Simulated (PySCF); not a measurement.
Gas-phase reaction: 2 CH3GeH3 ⇌ 2 GeH4 + C2H4

Energies from PySCF, thermal terms from the rigid-rotor harmonic-oscillator model, ideal gas at 1 bar. † marks an energy on the PBE0/def2-TZVP geometry and frequencies; other levels use their own. MP2 freezes the core. All species are closed-shell singlets. Ge: all electrons, no relativistic terms. MP2 isn't extrapolated to the basis-set limit; its ΔH°(298 K) is 144.7 kJ in def2-SVP and 162.9 kJ in def2-TZVPP. The harmonic model lacks anharmonicity and excited electronic states, which grow with temperature; levels with a mode under 35 cm⁻¹ are left out. Internal rotation in CH3GeH3 is treated as a harmonic vibration of one conformer, which makes the entropy rough.

```tsv
level	ΔE electronic, kJ	ΔH°(298 K), kJ	ΔS°(298 K), J/K	ΔG°(800 K), kJ
BLYP/def2-TZVP†	129	111	115	21
MP2/def2-TZVPP†	182	163	115	74
PBE0/def2-QZVP†	172	153	115	64
PBE0/def2-TZVP	172	154	115	64
LDA/def2-TZVP†	192	173	115	84
```
ΔH° is lowest at BLYP/def2-TZVP† and highest at LDA/def2-TZVP†. No reference value is set beside these.
